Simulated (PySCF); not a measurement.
SMILES C(F)(F)(F)[SiH2][SiH2]C(C)C (C₄H₁₁F₃Si₂), GFN2-xTB optimised geometry. Atoms within 1.6 Å of the plane z = 1.5 Å (x, y, z in Å): C2 (1.58, -1.27, 0.24), C3 (2.00, -0.75, 1.61), Si4 (-0.32, -1.15, 0.00), Si5 (-0.91, 1.10, 0.00), C6 (-2.86, 1.10, 0.00), F7 (-3.41, 2.33, 0.00), F8 (-3.37, 0.46, 1.08), H13 (1.86, -2.33, 0.19), H14 (1.76, 0.31, 1.71), H15 (3.08, -0.87, 1.75), H16 (1.50, -1.29, 2.41), H17 (-0.98, -1.90, 1.08), H19 (-0.63, 1.94, 1.17).

Computed with PySCF with PBE0/def2-SVP. Cells within 0.4 Å of a nucleus heavier than hydrogen are left out (blank, or x).

Map of the Laplacian of the electron density (e/bohr⁵) on the plane z = 1.5 Å:

```
|4444444444444444444444444|
|4444444444444444444444444|
|4444444444444444444444444|
|4444444444444444444444444|
|4444444444444444444444444|
|4444444444444444444444444|
|4444444444444444444444444|
|4444444444444444444444444|
|4444444444434444444444444|
|4444554444444444444444444|
|4445886444444444444444444|
|4446978444444444254444444|
|4445996444444444045444444|
|4444554444444445x74444444|
|4444444444444455xx1244444|
|4444444444444445554544444|
|4444444444444444544444444|
|4444444444444444444444444|
|4444444444444444444444444|
|4444444444444444444444444|
|4444444444444444444444444|
|4444444444444444444444444|
|4444444444444444444444444|
|4444444444444444444444444|
|4444444444444444444444444|
```
Scale: ten equal steps from -0.785 (start of '0') to 0.991 (end of '9'), in the order '0123456789'; x runs from -5.50 to 5.50, y from -5.50 (bottom) to 5.50 (top).
